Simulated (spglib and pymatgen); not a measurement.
```yaml
crystal:
  lattice:
    - [7.63890, 0.00000, 0.00000]
    - [-3.81945, 6.61548, 0.00000]
    - [0.00000, 0.00000, 4.02832]
  atoms:
    - { symbol: Pr, position: [0.41388, 0.00000, 0.50000] }
    - { symbol: Pr, position: [0.58612, 0.58612, 0.50000] }
    - { symbol: Pr, position: [0.00000, 0.41388, 0.50000] }
    - { symbol: Cd, position: [0.75614, 0.00000, 0.00000] }
    - { symbol: Cd, position: [0.24386, 0.24386, 0.00000] }
    - { symbol: Cd, position: [0.00000, 0.75614, 0.00000] }
    - { symbol: Cu, position: [0.33333, 0.66667, 0.00000] }
    - { symbol: Cu, position: [0.66667, 0.33333, 0.00000] }
    - { symbol: Cu, position: [0.00000, 0.00000, 0.50000] }
```

Task: Write the same structure as an XYZ file.

Result: 
```xyz
9
Lattice="7.6389 0.0000 0.0000 -3.8194 6.6155 0.0000 0.0000 0.0000 4.0283" Properties=species:S:1:pos:R:3 pbc="T T T"
Pr     3.1616     0.0000     2.0142
Pr     2.2387     3.8775     2.0142
Pr    -1.5808     2.7380     2.0142
Cd     5.7761     0.0000     0.0000
Cd     0.9314     1.6133     0.0000
Cd    -2.8880     5.0022     0.0000
Cu     0.0000     4.4103     0.0000
Cu     3.8194     2.2052     0.0000
Cu     0.0000     0.0000     2.0142
```

Coordinates from mp-1084809 of the Materials Project (computed, not measured). By spglib and pymatgen, symprec 0.01 Å.
